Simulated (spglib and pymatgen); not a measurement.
Simulated powder pattern, Co Kα, λ = 1.79026 Å (kinematic, ideal powder, no thermal factors, no anomalous dispersion; the 14 strongest lines at most, above 1 %, up to 2θ = 90°):

| 2θ (°) | I/Imax (%) |
|---|---|
| 31.58 | 31 |
| 36.63 | 21 |
| 40.05 | 22 |
| 41.13 | 8.8 |
| 45.27 | 32 |
| 48.18 | 84 |
| 52.76 | 100 |
| 56.24 | 15 |
| 68.25 | 16 |
| 74.22 | 16 |
| 77.87 | 6.7 |
| 80.03 | 18 |
| 83.60 | 22 |
| 85.73 | 12 |

Task: Which structure gives this pattern?
(A) HfO2, P4₂/nmc, origin choice 1 (No. 137), a = b = 3.5580 Å, c = 5.1719 Å, α = β = γ = 90.00°
(B) Hf3N4, I-43d (No. 220), a = b = c = 6.7151 Å, α = β = γ = 90.00°
(C) Hf3N4, Pnma (No. 62), a = 9.7573 Å, b = 3.2258 Å, c = 10.6589 Å, α = β = γ = 90.00°
(D) Hf6Co23, Fm-3m (No. 225), a = b = c = 11.3954 Å, α = β = γ = 90.00°

Result: D, Hf6Co23, Fm-3m (No. 225), a = b = c = 11.3954 Å, α = β = γ = 90.00°

Other candidates: Hf3N4, DFT-relaxed, Materials Project mp-11660; HfO2, DFT-relaxed, Materials Project mp-1018721; Hf3N4, DFT-relaxed, Materials Project mp-776470.

Coordinates from mp-1192795 of the Materials Project (computed, not measured). Worked out with spglib and pymatgen to 0.01 Å.
